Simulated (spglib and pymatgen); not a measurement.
**Nb$_{3}$Ag$_{2}$TeS$_{6}$ structure problem**

The cell below is in an arbitrary setting: basis, origin, orientation and order of atoms are not standard.

```yaml
crystal:
  lattice:
    - [2.26808, -9.76276, 0.45243]
    - [-1.14204, 5.01333, 2.66121]
    - [-8.10321, -1.61198, 5.83818]
  atoms:
    - { symbol: Ag, position: [0.91851, 0.52558, 0.06978] }
    - { symbol: Ag, position: [0.60275, 0.52558, 0.06978] }
    - { symbol: Nb, position: [0.12334, 0.25100, 0.56978] }
    - { symbol: Nb, position: [0.78564, 0.23680, 0.56978] }
    - { symbol: Nb, position: [0.44684, 0.23680, 0.56978] }
    - { symbol: S, position: [0.96886, 0.94204, 0.38654] }
    - { symbol: S, position: [0.64309, 0.95754, 0.37796] }
    - { symbol: S, position: [0.92649, 0.19026, 0.76160] }
    - { symbol: S, position: [0.25945, 0.19026, 0.76160] }
    - { symbol: S, position: [0.31013, 0.95754, 0.37796] }
    - { symbol: S, position: [0.60238, 0.20908, 0.75302] }
    - { symbol: Te, position: [0.28695, 0.57822, 0.06978] }
```

Task: Determine the space group and list the independent atoms.

Result: Orthorhombic, point group mm2, Pearson symbol oS24; the primitive cell holds 12 atoms. Sites, in one of the equivalent choices of origin:

Space group Amm2 (No. 38); a = 8.3022 Å, b = 10.0330 Å, c = 5.7809 Å, α = 90.00°, β = 90.00°, γ = 90.00°

| atom | site | symmetry | x | y | z |
|---|---|---|---|---|---|
| Nb | 4e | m.. | 0.5000 | 0.1694 | 0.1352 |
| Nb | 2b | mm2 | 0.5000 | 0.5000 | 0.1281 |
| Ag | 4d | m.. | 0.0000 | 0.1579 | 0.4908 |
| Te | 2a | mm2 | 0.0000 | 0.0000 | 0.9645 |
| S | 8f | 1 | 0.3082 | 0.1665 | 0.4667 |
| S | 4c | .m. | 0.3168 | 0.0000 | 0.9658 |

Structure: Materials Project mp-1220648, relaxed with DFT. Analysis: spglib and pymatgen, 0.01 Å.
